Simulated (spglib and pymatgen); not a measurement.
Total pair distribution g(r) of the ideal crystal, all pairs weighted alike, broadened by a Gaussian of σ = 0.08 Å:

```
r (Å) | g(r)
      2.0 |  0.00
      2.1 | # 0.09
      2.2 | ######### 1.19
      2.3 | ############################# 3.61
      2.4 | ############################## 3.78
      2.5 | ################### 2.40
      2.6 | ####### 0.90
      2.7 | ###### 0.71
      2.8 | ##### 0.60
      2.9 | # 0.13
      3.0 | ## 0.19
      3.1 | ########### 1.34
      3.2 | ###################### 2.81
      3.3 | ################### 2.41
      3.4 | ############ 1.51
      3.5 | ###### 0.77
      3.6 | ##### 0.61
      3.7 | #### 0.54
      3.8 | ### 0.33
      3.9 | #### 0.46
      4.0 | ######## 0.96
      4.1 | ####### 0.93
      4.2 | #### 0.55
      4.3 | ##### 0.62
      4.4 | ##### 0.62
      4.5 | ####### 0.94
      4.6 | ######### 1.16
      4.7 | ############ 1.45
      4.8 | ############ 1.47
      4.9 | ######## 1.04
      5.0 | ######## 1.02
      5.1 | ########## 1.20
      5.2 | ####### 0.92
      5.3 | #### 0.44
      5.4 | #### 0.57
      5.5 | ########### 1.38
      5.6 | ################ 2.02
      5.7 | ########### 1.41
      5.8 | ###### 0.75
      5.9 | ##### 0.57
      6.0 | ##### 0.62
```

Question: Which structure gives this pair distribution?
A) V3S4, P6₃/m (No. 176), a = b = 9.0782 Å, c = 3.2458 Å, α = β = 90.00°, γ = 120.00°
B) VO2, Pnma (No. 62), a = 9.1277 Å, b = 3.0361 Å, c = 4.8136 Å, α = β = γ = 90.00°
C) PbS, R3m, hexagonal axes (No. 160), a = b = 4.2253 Å, c = 10.3558 Å, α = β = 90.00°, γ = 120.00°
D) VS2, R-3m, hexagonal axes (No. 166), a = b = 3.2685 Å, c = 18.4240 Å, α = β = 90.00°, γ = 120.00°

Answer: A, V3S4, P6₃/m (No. 176), a = b = 9.0782 Å, c = 3.2458 Å, α = β = 90.00°, γ = 120.00°

Other candidates: VS2, DFT-relaxed, Materials Project mp-1013526; VO2, DFT-relaxed, Materials Project mp-20974; PbS, DFT-relaxed, Materials Project mp-1057015.

Coordinates from mp-799 of the Materials Project (computed, not measured). (spglib and pymatgen; tolerance 0.01 Å.)
